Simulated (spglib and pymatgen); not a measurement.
Simulated powder pattern, Co Kα, λ = 1.79026 Å (kinematic, ideal powder, no thermal factors, no anomalous dispersion; the 14 strongest lines at most, above 1 %, up to 2θ = 90°):

```
2θ (°)  I/Imax (%)
------  ----------
16.26          100
32.87          7.2
36.51           34
37.78           34
42.52           35
45.81           33
53.82           21
58.42           15
64.88           16
67.38           16
68.68          6.8
80.70          6.0
83.01          6.4
86.30          8.3
```

Question: Which structure gives this pattern?
(A) TaS2, R3m, hexagonal axes (No. 160), a = b = 3.3376 Å, c = 18.9852 Å, α = β = 90.00°, γ = 120.00°
(B) TaS2, Fmm2 (No. 42), a = 3.3435 Å, b = 22.8620 Å, c = 5.7915 Å, α = β = γ = 90.00°
(C) TaS2, R-3m, hexagonal axes (No. 166), a = b = 3.3834 Å, c = 19.0542 Å, α = β = 90.00°, γ = 120.00°
(D) TaS2, P-3m1 (No. 164), a = b = 3.3829 Å, c = 6.1680 Å, α = β = 90.00°, γ = 120.00°

Answer: A, TaS2, R3m, hexagonal axes (No. 160), a = b = 3.3376 Å, c = 18.9852 Å, α = β = 90.00°, γ = 120.00°

Other candidates: TaS2, DFT-relaxed, Materials Project mp-1411; TaS2, DFT-relaxed, Materials Project mp-1690; TaS2, DFT-relaxed, Materials Project mp-555037.

Coordinates from mp-10014 of the Materials Project (computed, not measured). Analysis: spglib and pymatgen, 0.01 Å.
